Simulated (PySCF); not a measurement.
Vertical excitations of a molecule C3H7NOSi from TDA-PBE0/def2-SVPD (PySCF), as energy in eV (oscillator strength): 5.71 (0.003), 5.77 (0.017), 6.16 (0.002), 6.25 (0.006), 6.40 (0.046), 6.78 (0.003), 6.92 (0.016), 6.99 (0.022), 7.18 (0.176), 7.36 (0.000). Lowest triplet (TDA): 4.21 eV. Geometry optimised at ωB97X-D3(BJ)/def2-SVP. Other conformers were not sampled.

Question: Which molecule gave these data?
A. C1=CO[SiH2]NC1
B. CN1C=CO[SiH2]1
C. OC[C@H]1N=C[SiH2]1
D. C=C=C(N)O[SiH3]

Answer: A, C1=CO[SiH2]NC1
